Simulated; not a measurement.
# 7Li NMR of paramagnetic LiV3O4F2

Wanted: contact shifts and dipolar anisotropies of 7Li, 19F and 17O in paramagnetic LiV3O4F2 at 330 K.

Method: DFT, PBEsol+U, plane-wave PAW, default files (PAW set soft_2), collinear spin, scalar-relativistic.

### 1. Set-up

The cell holds 10 atoms: 3 V, 2 F, 4 O and 1 Li. Its edges and angles: a = 5.170 Å, b = 5.176 Å, c = 5.523 Å, α = 116.1°, β = 92.0°, γ = 118.9°.

The cell is a computed entry of the Materials Project; it need not be the form that is stable at ambient conditions. The atoms were relaxed beforehand at this level of theory at fixed cell, with all moments parallel.

### 2. Saturated spin state

The hyperfine field is read from the state with all V moments parallel, which stands for the saturated paramagnet. A Hubbard U holds the open shell closer to the ion than the plain functional does, which changes how much spin reaches the ligands.

The input, input.yaml:

```yaml
crystal:
  lattice:
    - [5.1700131311, 0.0, 0.0]
    - [-2.5053467966, 4.5296162171, 0.0]
    - [-0.1927753638, -2.886172083, 4.7049486697]
  atoms:
    - { symbol: V, position: [0.6606111634, 0.319151032, 0.9427434454], spin: 2.0 }
    - { symbol: V, position: [0.3543185841, 0.6791233851, 0.0064328627], spin: 2.0 }
    - { symbol: V, position: [0.8667576542, 0.7485074614, 0.5826488429], spin: 2.0 }
    - { symbol: F, position: [0.4550899264, 0.1844461087, 0.2559927457] }
    - { symbol: F, position: [0.0728797149, 0.5196911852, 0.2509898537] }
    - { symbol: O, position: [0.2443593002, 0.1927635017, 0.7504155154] }
    - { symbol: O, position: [0.9418811174, 0.5352601974, 0.7740994241] }
    - { symbol: O, position: [0.7043220898, 0.742526862, 0.2472874209] }
    - { symbol: O, position: [0.5947856508, 0.863493261, 0.8027082191] }
    - { symbol: Li, position: [0.1049997988, 0.2150340057, 0.38667967] }
magnetization:
  spin_polarized: true
kpoints:
  mp_grid: { grid: [6, 6, 5] }
scf:
  lower_state_search: "off"
  occupations: { method: fermi_dirac, width: 0.02 }
hamiltonian:
  xc: pbesol
  hubbard: [{ species: V, l: d, u_eff: 3.25 }]
output:
  efg:
    contact_densities: true
    quadrupole_moments_barn: { V: -0.052, O: -0.02558, Li: -0.0401 }
  forces: false
  write_density: true
  write_potential: true
  elf: true
  volumetric_format: npy
```

Run with:

```console
> dft run input.yaml --threads 4 --pin off --max-ram 8192MiB --backend cpu --events-out ev --progress --plain --runs-dir out
```

Numbers of over 12 decimals in the logs are rounded to 6 here.

The program printed:

```text
[a pick of lines, long numbers rounded; other set-up, energy and force rows are left out]
Functional definition: PBEsol
Crystal: 10 atoms, lattice volume = 110.181 Å³
Basis set: ecut = 420 eV, 2161 PW (Γ)
Symmetry: 1 space group operations
Magnetic group: BNS 1.1 (UNI 1), of the structure as read, at distance tolerance 4.8e-5 Å
k-points: 92 of 180 (time reversal used)
Functional: x = pbesol(κ = 0.804, μ = 0.123457), c = pbesol(β = 0.046)
SCF iter   1: F=—  HF=-12722.249526 eV  |F-HF|=—  |Δ(HF+E_count)|=         —  Δρ=2.92e-1 (↑2.92e-1 ↓1.95e-1)  dr2=3.20e2  dr2_m=5.24e0  M=9.258 μB ∫|m|=10.491 μB  β_m=1.00  ethr=3.10e-3  ⟨swp⟩=6.4  Hψ=33691  notcnv=0
preconditioner: auto → Kerker (q_TF=auto, 2.587 Å⁻¹)  [metal: Δε(μ)=0.002 eV  Ē_g=9.130 eV  σ=0.020 eV  W_gap=0.03  n_scr=26 (ndim 8)  ℏωp=26.0 eV  f_vac=0.000  D(μ)=6.85/eV (n_scr^D=62)]
SCF iter   2: F=—  HF=-12704.540911 eV  |F-HF|=—  |Δ(HF+E_count)|=    1.77e1  Δρ=1.02e-1 (↑1.02e-1 ↓6.35e-2)  dr2=1.27e1  dr2_m=2.71e0  M=6.000 μB ∫|m|=7.107 μB  β_m=0.30  ethr=3.10e-3  ⟨swp⟩=4.0  Hψ=27960  notcnv=0  defer=690
SCF iter   3: F=—  HF=-12703.694604 eV  |F-HF|=—  |Δ(HF+E_count)|=   8.46e-1  Δρ=6.00e-2 (↑6.00e-2 ↓3.85e-2)  dr2=4.25e0  dr2_m=1.23e0  M=6.000 μB ∫|m|=7.296 μB  β_m=0.30  ethr=3.10e-3  ⟨swp⟩=2.6  Hψ=19224  notcnv=0  defer=670
SCF iter   4: F=—  HF=-12703.790983 eV  |F-HF|=—  |Δ(HF+E_count)|=   9.64e-2  Δρ=3.69e-2 (↑3.69e-2 ↓2.51e-2)  dr2=2.07e0  dr2_m=6.09e-1  M=6.000 μB ∫|m|=7.380 μB  β_m=0.30  ethr=3.10e-3  ⟨swp⟩=2.1  Hψ=17969  notcnv=0  defer=680
SCF iter   5: F=—  HF=-12704.099820 eV  |F-HF|=—  |Δ(HF+E_count)|=   3.09e-1  Δρ=2.58e-2 (↑1.95e-2 ↓2.58e-2)  dr2=1.36e0  dr2_m=2.51e-1  M=6.000 μB ∫|m|=7.459 μB  β_m=1.00  ethr=2.58e-3  ⟨swp⟩=2.8  Hψ=16621  notcnv=0  defer=679
SCF iter   6: F=—  HF=-12704.147687 eV  |F-HF|=—  |Δ(HF+E_count)|=   4.79e-2  Δρ=1.25e-2 (↑1.25e-2 ↓8.99e-3)  dr2=4.93e-1  dr2_m=3.33e-2  M=6.000 μB ∫|m|=7.349 μB  β_m=0.30  ethr=1.70e-3  ⟨swp⟩=2.4  Hψ=12471  notcnv=0  defer=700
SCF iter   7: F=—  HF=-12704.242043 eV  |F-HF|=—  |Δ(HF+E_count)|=   9.44e-2  Δρ=1.07e-2 (↑1.07e-2 ↓6.77e-3)  dr2=2.30e-1  dr2_m=2.92e-2  M=6.000 μB ∫|m|=7.243 μB  β_m=0.30  ethr=6.16e-4  ⟨swp⟩=2.2  Hψ=11951  notcnv=0  defer=697
SCF iter   8: F=—  HF=-12704.374110 eV  |F-HF|=—  |Δ(HF+E_count)|=   1.32e-1  Δρ=1.03e-2 (↑1.03e-2 ↓4.34e-3)  dr2=1.30e-1  dr2_m=3.07e-2  M=6.000 μB ∫|m|=7.150 μB  β_m=0.65  ethr=2.87e-4  ⟨swp⟩=2.6  Hψ=11793  notcnv=0  defer=694
SCF iter   9: F=—  HF=-12704.694937 eV  |F-HF|=—  |Δ(HF+E_count)|=   3.21e-1  Δρ=8.94e-3 (↑8.94e-3 ↓3.13e-3)  dr2=7.95e-2  dr2_m=2.53e-2  M=6.000 μB ∫|m|=6.886 μB  β_m=0.64  ethr=1.63e-4  ⟨swp⟩=3.6  Hψ=19632  notcnv=0  defer=702
SCF iter  10: F=—  HF=-12704.811892 eV  |F-HF|=—  |Δ(HF+E_count)|=   1.17e-1  Δρ=3.85e-3 (↑3.85e-3 ↓2.64e-3)  dr2=2.32e-2  dr2_m=5.18e-3  M=6.000 μB ∫|m|=6.586 μB  β_m=0.74  ethr=9.93e-5  ⟨swp⟩=3.6  Hψ=20383  notcnv=0  defer=739
[...]
SCF iter  17: F=—  HF=-12704.821676 eV  |F-HF|=—  |Δ(HF+E_count)|=   2.77e-4  Δρ=2.26e-4 (↑2.26e-4 ↓1.33e-4)  dr2=1.12e-4  dr2_m=7.61e-6  M=6.000 μB ∫|m|=6.499 μB  β_m=1.00  ethr=2.19e-7  ⟨swp⟩=2.0  Hψ=16038  notcnv=0  defer=754
SCF iter  18: F=—  HF=-12704.821838 eV  |F-HF|=—  |Δ(HF+E_count)|=   1.62e-4  Δρ=1.53e-4 (↑1.53e-4 ↓9.65e-5)  dr2=4.58e-5  dr2_m=4.03e-6  M=6.000 μB ∫|m|=6.498 μB  β_m=0.95  ethr=1.39e-7  ⟨swp⟩=2.0  Hψ=16046  notcnv=0  defer=754
SCF iter  19: F=—  HF=-12704.821880 eV  |F-HF|=—  |Δ(HF+E_count)|=   4.22e-5  Δρ=9.34e-5 (↑9.34e-5 ↓5.83e-5)  dr2=1.50e-5  dr2_m=1.30e-6  M=6.000 μB ∫|m|=6.497 μB  β_m=0.98  ethr=5.72e-8  ⟨swp⟩=2.0  Hψ=17278  notcnv=0  defer=754
SCF iter  20: F=—  HF=-12704.821897 eV  |F-HF|=—  |Δ(HF+E_count)|=   1.70e-5  Δρ=8.73e-5 (↑8.73e-5 ↓4.96e-5)  dr2=1.09e-5  dr2_m=1.04e-6  M=6.000 μB ∫|m|=6.497 μB  β_m=0.99  ethr=1.87e-8  ⟨swp⟩=2.0  Hψ=16291  notcnv=0  defer=754
SCF iter  21: F=—  HF=-12704.821904 eV  |F-HF|=—  |Δ(HF+E_count)|=   7.68e-6  Δρ=4.69e-5 (↑4.69e-5 ↓1.50e-5)  dr2=1.77e-6  dr2_m=5.25e-7  M=6.000 μB ∫|m|=6.497 μB  β_m=0.99  ethr=1.37e-8  ⟨swp⟩=2.0  Hψ=15732  notcnv=0  defer=754
SCF iter  22: F=—  HF=-12704.821914 eV  |F-HF|=—  |Δ(HF+E_count)|=   9.10e-6  Δρ=3.69e-5 (↑3.69e-5 ↓8.58e-6)  dr2=8.61e-7  dr2_m=3.09e-7  M=6.000 μB ∫|m|=6.497 μB  β_m=1.00  ethr=2.22e-9  ⟨swp⟩=2.0  Hψ=16272  notcnv=0  defer=754
SCF iter  23: F=—  HF=-12704.821923 eV  |F-HF|=—  |Δ(HF+E_count)|=   8.97e-6  Δρ=2.79e-5 (↑2.79e-5 ↓1.42e-5)  dr2=1.35e-6  dr2_m=1.26e-7  M=6.000 μB ∫|m|=6.497 μB  β_m=0.82  ethr=1.08e-9  ⟨swp⟩=2.1  Hψ=16357  notcnv=0  defer=754
SCF iter  24: F=—  HF=-12704.821927 eV  |F-HF|=—  |Δ(HF+E_count)|=   4.71e-6  Δρ=1.34e-5 (↑1.34e-5 ↓8.09e-6)  dr2=4.05e-7  dr2_m=2.13e-8  M=6.000 μB ∫|m|=6.497 μB  β_m=0.93  ethr=1.08e-9  ⟨swp⟩=2.1  Hψ=16340  notcnv=0  defer=754
SCF iter  25: F=—  HF=-12704.821928 eV  |F-HF|=—  |Δ(HF+E_count)|=   6.62e-7  Δρ=9.65e-6 (↑9.65e-6 ↓7.76e-6)  dr2=3.10e-7  dr2_m=7.27e-9  M=6.000 μB ∫|m|=6.497 μB  β_m=0.90  ethr=5.07e-10  ⟨swp⟩=2.0  Hψ=16176  notcnv=0  defer=754
SCF iter  26: F=-12704.821928 eV  HF=-12704.821928 eV  |F-HF|=1.45e-8  |Δ(HF+E_count)|=   1.58e-8  Δρ=5.07e-6 (↑5.07e-6 ↓2.75e-6)  dr2=5.16e-8  dr2_m=3.78e-9  M=6.000 μB ∫|m|=6.497 μB  ethr=1.25e-10  ⟨swp⟩=8.9  Hψ=35993  notcnv=0
SCF 1 converged in 26 iterations: F = -12704.821928 eV  dr2 = 5.16e-8
SCF converged after 26 iterations
Magnetization: 6.0000 μB (43.0000 up, 37.0000 down)
Absolute magnetization: 6.4998 μB (∫|ρ↑−ρ↓|, with the PAW one-centre terms)
Per-site moments (μB) at R_I (Å): [(1.517439, 0.790360), (1.531620, 0.784546), (1.526065, 0.783659), (0.00871911, 0.834228), (0.00365624, 0.861511), (-0.034816, 0.783659), (-0.051969, 0.790360), (-0.051957, 0.817785), (-0.066099, 0.784546), (0.00122113, 0.834228)]
Free energy (F): -12704.821928 eV
Fermi energy:    9.214747 eV
--- PAW observables at the nuclei: V_zz in 10²¹ V/m², potentials from the cell's mean, atoms counted from 1 ---
  atom   1  V  V_zz =    +7.381902   η = 0.5726   by run symmetry: allowed   C_q = -9.2817 MHz
            electrostatic potential = -2688.788175 V   contact ρ = 65837.083344 e/Å³   contact ρ_s (e/Å³): all electrons -1.350202, valence +1.972991
  atom   2  V  V_zz =    -7.577539   η = 0.4275   by run symmetry: allowed   C_q = +9.5277 MHz
            electrostatic potential = -2688.679255 V   contact ρ = 65836.494367 e/Å³   contact ρ_s (e/Å³): all electrons -1.403151, valence +1.972959
  atom   3  V  V_zz =    +6.600998   η = 0.5400   by run symmetry: allowed   C_q = -8.2998 MHz
            electrostatic potential = -2688.533502 V   contact ρ = 65836.608931 e/Å³   contact ρ_s (e/Å³): all electrons -1.487205, valence +1.883494
  atom   4  F  V_zz =    +4.737523   η = 0.9873   by run symmetry: allowed
            electrostatic potential = -738.222307 V   contact ρ = 3109.238454 e/Å³   contact ρ_s (e/Å³): all electrons +0.130854, valence +0.154097
  atom   5  F  V_zz =    -4.810326   η = 0.6878   by run symmetry: allowed
            electrostatic potential = -737.964469 V   contact ρ = 3109.218098 e/Å³   contact ρ_s (e/Å³): all electrons +0.085324, valence +0.093101
  atom   6  O  V_zz =    -3.616680   η = 0.8167   by run symmetry: allowed   C_q = +2.2370 MHz
            electrostatic potential = -622.608322 V   contact ρ = 2142.734310 e/Å³   contact ρ_s (e/Å³): all electrons -0.359570, valence -0.418957
  atom   7  O  V_zz =    -3.169359   η = 0.4842   by run symmetry: allowed   C_q = +1.9603 MHz
            electrostatic potential = -622.580896 V   contact ρ = 2142.955143 e/Å³   contact ρ_s (e/Å³): all electrons -0.298534, valence -0.392139
  atom   8  O  V_zz =    -3.542384   η = 0.6887   by run symmetry: allowed   C_q = +2.1910 MHz
            electrostatic potential = -622.690484 V   contact ρ = 2142.772779 e/Å³   contact ρ_s (e/Å³): all electrons -0.227772, valence -0.322432
  atom   9  O  V_zz =    -2.848860   η = 0.7794   by run symmetry: allowed   C_q = +1.7621 MHz
            electrostatic potential = -622.552455 V   contact ρ = 2143.014165 e/Å³   contact ρ_s (e/Å³): all electrons -0.386715, valence -0.505446
  atom  10  Li V_zz =    +0.083909   η = 0.7184   by run symmetry: allowed   C_q = -0.0814 MHz
            electrostatic potential = -170.049065 V   contact ρ = 92.856566 e/Å³   contact ρ_s (e/Å³): all electrons +0.002130, valence +0.002131
--- Band table (eV; the first three rows and the last of 184) ---
  k-point 0 ↑: bands = ["-56.5774", "-56.4888", "-56.3972", "-35.8217", "-30.6859", "-30.6188", "-30.6077", "-30.5309", "-30.4820", "-30.4209", "-30.3067", "-30.2203", "-30.1465", "-15.4413", "-15.0933", "-9.8197", "-9.0092", "-8.9974", "-8.9266", "1.5005", "1.7176", "1.9226", "2.2905", "2.5094", "2.9032", "3.1622", "3.4955", "3.7713", "3.9079", "4.1583", "4.4260", "4.8570", "4.9995", "5.3462", "5.5487", "5.9527", "6.0878", "6.9583", "7.2719", "7.4664", "7.6177", "7.9485", "8.6789", "9.9195", "10.3792", "10.6005", "10.9845", "11.1143", "11.6562", "12.2885", "12.5868", "12.9170", "13.0263"]
  k-point 1 ↑: bands = ["-56.5773", "-56.4888", "-56.3973", "-35.8217", "-30.6847", "-30.6186", "-30.6050", "-30.5341", "-30.4836", "-30.4193", "-30.3086", "-30.2202", "-30.1458", "-15.4361", "-15.0922", "-9.7784", "-9.0486", "-8.9934", "-8.9606", "1.5464", "1.8684", "1.9846", "2.2962", "2.5880", "2.9178", "3.1397", "3.5110", "3.6935", "3.8318", "4.2146", "4.3825", "4.7456", "4.9192", "5.2183", "5.4815", "5.7653", "6.1516", "7.0381", "7.3255", "7.3801", "7.7301", "8.0476", "8.6641", "9.8863", "10.2179", "10.5202", "11.0176", "11.2553", "11.7296", "12.3792", "12.6939", "12.9559", "13.0949"]
  k-point 2 ↑: bands = ["-56.5772", "-56.4888", "-56.3974", "-35.8216", "-30.6828", "-30.6184", "-30.5994", "-30.5408", "-30.4858", "-30.4168", "-30.3116", "-30.2202", "-30.1448", "-15.4276", "-15.0904", "-9.6917", "-9.1599", "-8.9956", "-8.9787", "1.5914", "1.9867", "2.2909", "2.3703", "2.7612", "2.9807", "3.0892", "3.3929", "3.5660", "3.8096", "4.1109", "4.2767", "4.4464", "4.8256", "5.1888", "5.3795", "5.6821", "6.0213", "7.1959", "7.2738", "7.4784", "7.9008", "8.1209", "8.6294", "9.8102", "10.0303", "10.4593", "11.0276", "11.5317", "11.7620", "12.2895", "12.6698", "12.8605", "14.0342"]
  k-point 91 ↓: bands = ["-54.6256", "-54.5310", "-54.4744", "-35.8192", "-29.0023", "-28.9479", "-28.8902", "-28.8208", "-28.7970", "-28.6885", "-27.9468", "-27.9157", "-27.7914", "-15.3797", "-15.0784", "-9.3448", "-9.2974", "-9.2072", "-9.0346", "1.8853", "2.2837", "2.3826", "2.6745", "3.1454", "3.2562", "3.4310", "3.8477", "4.1624", "4.3707", "4.5732", "4.7002", "4.9501", "5.2111", "5.4684", "5.6369", "5.8878", "6.0235", "11.0832", "11.4735", "11.6543", "11.8412", "12.1405", "12.3044", "12.5329", "12.6412", "12.8037", "13.0151", "13.2097", "13.3381", "13.4077", "13.7096", "13.9664", "15.8642"]
Occupation matrices written to <dir>
```

It took 93 s on 4 threads of Arm Neoverse V1, shared host; peak memory 1.2 GiB.

The cell holds 6.00 μB on 3 V, so S = 1.00. The contact field is B = (2μ₀/3) μB ρ_s, 7.769 T for 1 e/Å³, and A_iso = γB/(2πS) sums over all ions. The valence part leaves out the polarisation of the shells that the files keep in the core (H has none; for Li and Na most or all inner electrons count as valence):

| site | atom | atoms in cell | links to V | field (T) | valence part (T) | A_iso (MHz) |
| --- | --- | --- | --- | --- | --- | --- |
| Li | 10 | 1 | 12 V through links of 79 to 130° (15) | 0.0165 | 0.0166 | 0.274 |
| F(1) | 4 | 1 | bonded to 3 V at 2.11 to 2.32 Å | 1.02 | 1.20 | 40.7 |
| F(2) | 5 | 1 | bonded to 3 V at 2.14 to 2.31 Å | 0.663 | 0.723 | 26.6 |
| O(1) | 6 | 1 | bonded to 3 V at 1.90 to 2.02 Å | -2.79 | -3.26 | 16.1 |
| O(2) | 7 | 1 | bonded to 3 V at 1.92 to 2.04 Å | -2.32 | -3.05 | 13.4 |
| O(3) | 8 | 1 | bonded to 3 V at 1.98 to 2.01 Å | -1.77 | -2.51 | 10.2 |
| O(4) | 9 | 1 | bonded to 3 V at 1.90 to 2.03 Å | -3.00 | -3.93 | 17.3 |

Spin density in the ac plane at fractional y = 0.184, with atoms of F and O and Li within 0.2 Å of it.

Ten even steps from '0' (-0.55 × 1e-1 e/Å³) to '9' (7.71 × 1e-1 e/Å³), each cell a mean:
```
00000114422100
00000029933100
00000014411100
00000011100000
00000001000000
00000000000000
00000000000000
00000000000000
00000000000000
00000000000000
00000001000000
00000000000000
00000000110000
00000000121000
```
Columns run along a (5.2 Å), rows up along c (5.5 Å). Atoms in or near the plane, at fractional coordinates: F at (0.46, 0.26), O at (0.24, 0.75), Li at (0.10, 0.39).

(Continued in part 2 of 2.)

[Logs are printed without paths, hosts, clocks, repeated set-up lines and the standing remarks that a program may print on its own settings, such as how far it seeks lower states.]

[Hosts, paths, dates, database ids (printed as entryN), source tags and the programs' standing remarks are cut or masked in the printed files.]
